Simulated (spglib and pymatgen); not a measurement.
La₃Cu₄(P₂O)₂: a form to analyse

An unreduced description of a crystal follows.

```xyz
13
Lattice="0.0000 0.0000 26.8986 2.0248 2.0248 -13.4493 0.0000 4.0496 -26.8986" Properties=species:S:1:pos:R:3 pbc="T T T"
Cu     1.6756     5.2498   -31.8881
Cu     1.6756     5.2498   -23.4887
Cu     1.6756     5.2498   -10.0394
Cu     1.6756     5.2498   -18.4388
La     1.6756     3.2250     0.4465
La     1.6756     3.2250    -7.5144
La     1.6756     3.2250   -15.4753
O      1.6756     5.2498   -14.2391
O      1.6756     5.2498   -27.6884
P      1.6756     3.2250    -3.7997
P      1.6756     3.2250     4.8044
P      1.6756     3.2250   -19.8332
P      1.6756     3.2250   -11.2291
```

**Question.** Find the space group, the conventional cell and the occupied Wyckoff positions.

**Answer.** Tetragonal, point group 4/mmm, Pearson symbol tI26; the primitive cell holds 13 atoms. Sites, in one of the equivalent choices of origin:

Space group I4/mmm (No. 139); a = b = 4.050 Å, c = 26.899 Å, α = β = γ = 90.00°

| atom | site | symmetry | x | y | z |
|---|---|---|---|---|---|
| La | 4e | 4mm | 0.0000 | 0.0000 | 0.2960 |
| La | 2a | 4/mmm | 0.0000 | 0.0000 | 0.0000 |
| Cu | 8g | 2mm. | 0.0000 | 0.5000 | 0.0939 |
| P | 4e | 4mm | 0.0000 | 0.0000 | 0.4580 |
| P | 4e | 4mm | 0.0000 | 0.0000 | 0.1381 |
| O | 4d | -4m2 | 0.0000 | 0.5000 | 0.2500 |

Structure: Materials Project mp-6309, relaxed with DFT. (spglib and pymatgen; tolerance 0.01 Å.)
